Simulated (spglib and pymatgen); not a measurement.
Space group P6₃/mmc (No. 194); a = b = 5.489 Å, c = 4.261 Å, α = β = 90.00°, γ = 120.00°

```csv
atom,site,symmetry,x,y,z
Mn,6h,mm2,0.3414,0.1707,0.2500
Ir,2c,-6m2,0.3333,0.6667,0.2500
```

What layers does a cut along (100) meet, and what is the surface unit cell?

Surface mesh 4.261 Å × 5.489 Å, angle 90.0°, area 23.39 Å². The stacking repeats (up to a lateral shift) every 4.754 Å. Layers (atoms within 0.1 Å grouped), per mesh:

```json
[
 {"layer": "1", "height (Å)": "0.00", "atoms": "Mn2", "gap to next (Å)": "0.79"},
 {"layer": "2", "height (Å)": "0.79", "atoms": "Ir Mn", "gap to next (Å)": "1.55"},
 {"layer": "3", "height (Å)": "2.34", "atoms": "Mn Ir", "gap to next (Å)": "0.79"},
 {"layer": "4", "height (Å)": "3.13", "atoms": "Mn2", "gap to next (Å)": "1.62"}
]
```

Structure: Materials Project mp-864735, relaxed with DFT. Analysis: spglib and pymatgen, 0.01 Å.
